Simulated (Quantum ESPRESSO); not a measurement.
Input and output of a self-consistent single point for InP (P1, 2 atoms in the cell) (Quantum ESPRESSO).

Level of theory: LDA (PZ), GBRV 1.5 ultrasoft (LDA) pseudopotentials (plane waves; Quantum ESPRESSO 7.5).

```yaml
crystal:
  lattice:
    - [0.00000, 2.95198, 2.95198]
    - [2.95198, 0.00000, 2.95198]
    - [2.95198, 2.95198, 0.00000]
  atoms:
    - { symbol: In, position: [0.99855, 0.99934, 0.99960] }
    - { symbol: P, position: [0.25145, 0.25066, 0.25040] }
```

Reference input (self-consistent single point, DFT, PBE, plane waves, GBRV 1.5 ultrasoft (PBE) pseudopotentials): ecutwfc = 40 Ry; ecutrho = 200 Ry; occupations = smearing; smearing = fd; degauss = 0.0036749 Ry; potentials = {In: in_pbe_v1.4.uspp.F.UPF, P: p_pbe_v1.5.uspp.F.UPF}; K_POINTS = automatic 8 8 8 0 0 0; conv_thr = 1e-10 Ry; mixing_beta = 0.3. This run's input differs from it in these lines:

```diff
@@ -23,4 +23,4 @@
 ATOMIC_SPECIES
-In   114.8180  in_pbe_v1.4.uspp.F.UPF
-P     30.9738  p_pbe_v1.5.uspp.F.UPF
+In   114.8180  in_lda_v1.4.uspp.F.UPF
+P     30.9738  p_lda_v1.5.uspp.F.UPF
 ATOMIC_POSITIONS crystal
```

Log, with long lists cut:

```
     Self-consistent Calculation

     iteration #  1     ecut=    40.00 Ry     beta= 0.30

     total energy              =    -148.34937392 Ry
     estimated scf accuracy    <       2.59739933 Ry

     iteration #  2     ecut=    40.00 Ry     beta= 0.30

     total energy              =    -148.68536127 Ry
     estimated scf accuracy    <       0.11720566 Ry

     iteration #  3     ecut=    40.00 Ry     beta= 0.30

     total energy              =    -148.70013074 Ry
     estimated scf accuracy    <       0.01336698 Ry

   [... 6 blocks of this kind left out ...]

     iteration # 10     ecut=    40.00 Ry     beta= 0.30

     total energy              =    -148.70217477 Ry
     estimated scf accuracy    <          1.5E-09 Ry

     iteration # 11     ecut=    40.00 Ry     beta= 0.30
     End of self-consistent calculation

     Number of k-points >= 100: set verbosity='high' to print the bands.

     the Fermi energy is     6.6658 ev

!    total energy              =    -148.70217477 Ry
     estimated scf accuracy    <          7.6E-11 Ry
     smearing contrib. (-TS)   =      -0.00000842 Ry
     internal energy E=F+TS    =    -148.70216635 Ry

     convergence has been achieved in  11 iterations

     Forces acting on atoms (cartesian axes, Ry/au):

     atom    1 type  1   force =     0.00167071    0.00306200    0.00351312
     atom    2 type  2   force =    -0.00167071   -0.00306200   -0.00351312

     Total force =     0.007001     Total SCF correction =     0.000011

          total   stress  (Ry/bohr**3)                   (kbar)     P=      -32.05
  -0.00021773  -0.00001746  -0.00001521          -32.03       -2.57       -2.24
  -0.00001746  -0.00021789  -0.00000831           -2.57      -32.05       -1.22
  -0.00001521  -0.00000831  -0.00021797           -2.24       -1.22      -32.06

   JOB DONE.
```

The run converged in 11 iterations. Against the reference run the pressure goes from 1.12 to -3.20 GPa, the largest force goes from 0.133 to 0.127 eV/Å and the gap on the mesh goes from 0.536 to 0.303 eV.

The starting cell comes from a database of computed structures (which also holds hypothetical and non-ambient phases and stackings), without a prior relaxation at this level. Its atoms were displaced at random from the sites of space group no. 216. With a pressure of about -3 GPa the cell is away from its equilibrium volume at this level.

Cost on one core of a shared machine: roughly 80 s.
